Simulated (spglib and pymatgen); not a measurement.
Space group C2/m (No. 12); a = 20.8898 Å, b = 3.4886 Å, c = 19.7167 Å, α = γ = 90.00°, β = 105.51°

| atom | site | symmetry | x | y | z |
|---|---|---|---|---|---|
| Nb | 4i | m | 0.0789 | 0.0000 | 0.9070 |
| Nb | 4i | m | 0.3297 | 0.0000 | 0.1897 |
| Nb | 4i | m | 0.2679 | 0.0000 | 0.7195 |
| Nb | 4i | m | 0.1550 | 0.0000 | 0.4444 |
| Pt | 2b | 2/m | 0.0000 | 0.5000 | 0.0000 |
| Se | 4i | m | 0.0578 | 0.5000 | 0.3927 |
| Se | 4i | m | 0.4000 | 0.0000 | 0.4844 |
| Se | 4i | m | 0.1447 | 0.0000 | 0.3038 |
| Se | 4i | m | 0.1188 | 0.5000 | 0.0084 |
| Se | 4i | m | 0.2024 | 0.0000 | 0.1772 |
| Se | 4i | m | 0.2543 | 0.0000 | 0.5715 |
| Se | 4i | m | 0.3295 | 0.0000 | 0.3225 |
| Se | 4i | m | 0.0177 | 0.5000 | 0.1287 |
| Se | 4i | m | 0.2954 | 0.5000 | 0.0878 |
| Se | 4i | m | 0.0731 | 0.0000 | 0.7722 |

Task: Do the factor-group analysis of the Γ-point phonons.

Result: Point group 2/m, 29 atoms in the primitive cell, 87 modes. Γ = 28Ag + 14Bg + 15Au + 30Bu. Acoustic: Au + 2Bu. IR active: 14Au + 28Bu. Raman active: 28Ag + 14Bg. Silent: none. (Labels as in phonopy's character tables, standard setting.)

Coordinates from mp-1192941 of the Materials Project (computed, not measured). Worked out with spglib and pymatgen to 0.01 Å.
